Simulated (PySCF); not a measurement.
Be(H)(NMe2), SMILES [BeH][N](C)C, singlet (PBE0/def2-SVP optimised geometry):

```
11

Be    -0.813     0.000     0.000
H     -2.150    -0.001    -0.001
N      0.698     0.000     0.000
C      1.493    -0.690    -0.986
C      1.492     0.689     0.987
H      2.150     0.005    -1.548
H      2.150    -1.455    -0.527
H      0.856    -1.205    -1.723
H      2.149    -0.004     1.549
H      2.149     1.455     0.528
H      0.854     1.204     1.723
```

Level of theory: PBE0/def2-TZVP (PySCF).

Problem. What are the frontier orbital energies and the dipole moment?

Solution. HOMO-2 -9.61 eV, HOMO-1 -8.85 eV, HOMO -6.36 eV, LUMO -0.03 eV, LUMO+1 0.45 eV; dipole moment 1.33 D.

On the same geometry PBE/def2-TZVP (PySCF 2.14.0) gives HOMO-2 -8.18 eV, HOMO-1 -7.46 eV, HOMO -5.15 eV, LUMO -0.85 eV, LUMO+1 -0.19 eV; dipole moment 1.44 D.

Meta-Löwdin charges at PBE0/def2-TZVP: Be1 1.09, H2 -0.44, N3 -0.79, C4 -0.23, C5 -0.23, H6 0.10, H7 0.10, H8 0.11, H9 0.10, H10 0.10, H11 0.11.
